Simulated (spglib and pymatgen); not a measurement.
```
MnTlF4
1.0
    6.73232    -2.70202     0.00000
    6.73232     2.70202     0.00000
   -2.07979     0.00000     4.92493
Mn Tl F
2 2 8
Direct
  0.00000   0.50000   0.00000
  0.50000   0.00000   0.50000
  0.23219   0.76781   0.75000
  0.76781   0.23219   0.25000
  0.76128   0.45564   0.89605
  0.23872   0.54436   0.10395
  0.54436   0.23872   0.60395
  0.45564   0.76128   0.39605
  0.28181   0.14119   0.17641
  0.71819   0.85881   0.82359
  0.85881   0.71819   0.32359
  0.14119   0.28181   0.67641
```

Problem. Compute the reciprocal basis b1, b2, b3 (a_i·b_j = 2π δ_ij).

Solution. rows in 1/Å:
```
 0.4666  -1.1627   0.1971
 0.4666   1.1627   0.1971
 0.0000   0.0000   1.2758
```

Zone volume 1.384 Å⁻³.

Problem. How many irreducible k-points remain of a Γ-centred 9×9×9 mesh, with time reversal?

Solution. 205 of 729.

The structure is the DFT-relaxed one (GGA, GGA+U or r2SCAN) of Materials Project entry mp-1102938. By spglib and pymatgen, symprec 0.01 Å.
